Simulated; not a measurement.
Unnamed-code run on YTe (P1, 4 atoms in the cell): self-consistent single point

Level of theory: PBE (plane waves, PAW; the unnamed code).

Input:

Input for the unnamed code:
```yaml
# YTe
crystal:
  lattice:
    - [-2.02604300, 2.02604300, 6.85918200]
    - [2.02604300, -2.02604300, 6.85918200]
    - [2.02604300, 2.02604300, -6.85918200]
  atoms:
    - { symbol: Y, position_ang: [-0.06845189, 0.00850938, 10.26711170] }
    - { symbol: Y, position_ang: [0.07479138, 1.94247886, -0.00346389] }
    - { symbol: Te, position_ang: [-0.11179705, 0.00602545, 2.26789250] }
    - { symbol: Te, position_ang: [0.10545554, 2.09507029, 5.74132739] }
basis:
  ecutwfc: 420.0 eV
kpoints:
  mp_grid: { grid: [5, 5, 6] }
hamiltonian:
  xc: pbe
  pseudopotentials: { kind: paw }
scf:
  occupations: { method: cold, width: 0.272 eV }
output:
  forces: true
  eigenvalues: true
  stress: true
```

Output (repeated stretches shortened):

```
WARN dft: RAYON_NUM_THREADS=1 ignored (pool sized by the plan → 1); use --threads N
basis.fft_grid_basis auto: the FFT boxes are laid along the combinations [[1, 0, 1], [0, 1, 1], [0, 0, 1]] of the cell's own vectors, 4.052, 4.052 and 7.434 Å …
Pseudopotentials: kind: paw
Pseudopotential: Y, paw, valence charge 11
Pseudopotential: Te, paw, valence charge 16
Crystal: 4 atoms, lattice volume = 112.624 Å³
Basis set: ecut = 420 eV, 2235 PW (Γ), FFT grids on a1+a3, a2+a3, a3, exchange–correlation on 60×60×100 points (8 copies of the dense FFT grid, shifted against one another)
Bands: 33, of which v1, the nominal top of the filled ones, is band 27 counted from 1 (26 counted from 0)
Symmetry: 1 space group operations
Space group: P1 (ITA 1), of the structure as read, at distance tolerance 4.8e-5 Å
k-points: 76 of 150 (time reversal used)
Initial density: superposition of atomic densities (neutral atoms: chi_scale 0, normalization atom), corrected by the library's trained network
Initial wavefunctions: pseudopotential atomic-orbital guess
Eigensolver: davidson
Functional: x = pbe(κ = 0.804, μ = 0.2195149727645171), c = pbe(β = 0.06672455060314922)
SCF iter   1: F=—  HF=-21662.318640 eV  |F-HF|=—  |Δ(HF+E_count)|=         —  Δρ=3.74e-3  dr2=2.26e-2  ethr=1.77e-3  ⟨swp⟩=5.5  Hψ=9974  notcnv=0
all-band conjugate gradients solve this SCF's bands
preconditioner: auto → Kerker (q_TF=auto, 2.414 Å⁻¹)
SCF iter   2: F=—  HF=-21662.314333 eV  |F-HF|=—  |Δ(HF+E_count)|=   4.31e-3  S|Δr|=    0.00e0  Δρ=2.27e-3  dr2=8.22e-3  ethr=4.19e-5  ⟨swp⟩=2.5  Hψ=4897  notcnv=0
SCF iter   3: F=—  HF=-21662.313559 eV  |F-HF|=—  |Δ(HF+E_count)|=   7.73e-4  S|Δr|=    0.00e0  Δρ=6.24e-4  dr2=6.84e-4  ethr=1.52e-5  ⟨swp⟩=2.0  Hψ=2977  notcnv=0
SCF iter   4: F=—  HF=-21662.313445 eV  |F-HF|=—  |Δ(HF+E_count)|=   1.14e-4  S|Δr|=    0.00e0  Δρ=2.42e-4  dr2=7.00e-5  ethr=1.27e-6  ⟨swp⟩=2.9  Hψ=4693  notcnv=0
SCF iter   5: F=—  HF=-21662.313459 eV  |F-HF|=—  |Δ(HF+E_count)|=   1.39e-5  S|Δr|=    0.00e0  Δρ=6.60e-5  dr2=5.61e-6  ethr=1.30e-7  ⟨swp⟩=2.9  Hψ=4445  notcnv=0
SCF iter   6: F=—  HF=-21662.313458 eV  |F-HF|=—  |Δ(HF+E_count)|=   1.23e-6  S|Δr|=    0.00e0  Δρ=1.65e-5  dr2=2.77e-7  ethr=1.04e-8  ⟨swp⟩=2.0  Hψ=4261  notcnv=0
SCF iter   7: F=-21662.313458 eV  HF=-21662.313458 eV  |F-HF|=1.67e-9  |Δ(HF+E_count)|=   3.35e-8  S|Δr|=    0.00e0  Δρ=3.02e-6  dr2=1.25e-8  ethr=1.85e-10  ⟨swp⟩=10.4  Hψ=11765  notcnv=0
SCF 1 converged in 7 iterations: F = -21662.313458 eV  dr2 = 1.25e-8
SCF converged after 7 iterations
Stability not checked (fill_not_monotonic)
Free energy (F): -21662.313458 eV
Harris-Foulkes:  -21662.313458 eV  (|F-HF|=1.67e-9)
Internal energy: -21662.286181 eV  (E = F + TS)
E sigma→0 (E₀):  -21662.304366 eV
Entropy (-TS):   -0.027277 eV (-6.819 meV/atom)
Fermi energy:    11.759973 eV
Step filling:    the computed levels leave a gap of 0.0054 eV = 0.0 smearing widths
--- Per-component energies (eV) ---
  E_band       = -649.399462
  E_kinetic    = 978.164413
  E_local      = -3478.670468  (includes V_loc(G=0)·N_el)
  E_nonlocal   = -519.758798
  E_hartree    = 1925.950383
  E_xc         = -599.110028
  E_vxc        = -611.915822  (∫ρ·V_xc dr)
  E_paw        = -14977.189421  (= ΣΔE_a)
  E_vpaw       = -869.116136  (= ΣTr[D̂ρ^β])
  E_aug_tail   = -0.000351  (compensation charges beyond the density's cutoff)
  E_ewald      = -4991.671912
  E_smearing   = -0.027277  (= −TS)
  E_closure    = -0.000000  (closes the sum)
  Σ components = -21662.313458   (vs F -21662.313458, Δ=0.00e0)
--- Forces (eV/Å), atoms counted from 1 ---
  atom   1  Y      0.24225063     0.01880091     0.17881424
  atom   2  Y      0.09506015     0.92483128     0.15474323
  atom   3  Te     0.26425370    -0.23592890     0.01273691
  atom   4  Te    -0.60160368    -0.70774086    -0.34626306
  max |Σ_I F_I| component: 3.92e-5 eV/Å
--- Stress (GPa, compression-positive) ---
        2.889868       0.176158      -0.874793
        0.176158       3.027308       0.300483
       -0.874793       0.300483       4.277719
  P = ⅓ Tr σ = 3.3983 GPa (33.983 kbar)
  The stress holds the Pulay correction. Without it, at fixed plane waves, as pw.x and ABINIT print it: P = 3.3827 GPa
--- Band table (eV; the first three rows and the last of 76) ---
  k-point 0: bands = ["-31.3423", "-31.2815", "-25.4528", "-25.4460", "-25.4414", "-25.4383", "-25.4324", "-25.4270", "-25.4230", "-25.4199", "-25.4077", "-25.4034", "-11.4914", "-11.3588", "-11.3137", "-11.3093", "-11.2822", "-11.2521", "-0.9342", [...]
  k-point 1: bands = ["-31.3398", "-31.2792", "-25.4529", "-25.4464", "-25.4402", "-25.4385", "-25.4326", "-25.4259", "-25.4224", "-25.4199", "-25.4072", "-25.4035", "-11.4702", "-11.3893", "-11.3433", "-11.3345", "-11.2948", "-11.2678", "-0.5833", [...]
  k-point 2: bands = ["-31.3349", "-31.2750", "-25.4531", "-25.4467", "-25.4387", "-25.4375", "-25.4328", "-25.4236", "-25.4212", "-25.4203", "-25.4061", "-25.4038", "-11.4527", "-11.4301", "-11.3831", "-11.3755", "-11.3296", "-11.2875", "0.0278", [...]
  k-point 75: bands = ["-31.3358", "-31.2759", "-25.4531", "-25.4467", "-25.4393", "-25.4381", "-25.4328", "-25.4235", "-25.4210", "-25.4202", "-25.4069", "-25.4036", "-11.4728", "-11.4272", "-11.3565", "-11.3494", "-11.3376", "-11.2851", "-0.0389", [...]
```

The run converged in 7 iterations.

The starting cell was generated: these elements placed on a structure prototype, without a prior relaxation; it need not be a known phase or ordering of this composition. Its atoms were displaced at random. Spin-orbit coupling is off. With a pressure of about 3 GPa the cell is away from its equilibrium volume at this level. The unnamed code's pressure includes its estimate of the finite-basis (Pulay) stress.
